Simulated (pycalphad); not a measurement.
Source of the numbers: pycalphad with the COST 507 light-alloy database (1999); pressure 1 atm. The database dates from 1999; later assessments differ in places, in temperatures and in the compounds included. Kinetics are ignored, which matters at the lower temperatures.

### Question
How does the equilibrium phase assembly of Al-95.26Mn (wt.%) change on cooling from 2200 K to 500 K?

### Answer
| T (K) | phases above | phases below |
|---|---|---|
| 1569.6 | LIQUID | BCC_A2 + LIQUID |
| 1565.0 | BCC_A2 + LIQUID | BCC_A2 |
| 1339.8 | BCC_A2 | BCC_A2 + FCC_A1 |
| 1330.9 | BCC_A2 + FCC_A1 | BCC_A2 + CUB_A13 |
| 1330.3 | BCC_A2 + CUB_A13 | CUB_A13 |
| 729.3 | CUB_A13 | CBCC_A12 + CUB_A13 |
| 523.3 | CBCC_A12 + CUB_A13 | CBCC_A12 |
Changes were sought between steps of 50 K, so a narrower field can be missed.

FCC_A1 is fcc; BCC_A2 is bcc; CBCC_A12 is α-Mn; CUB_A13 is β-Mn.
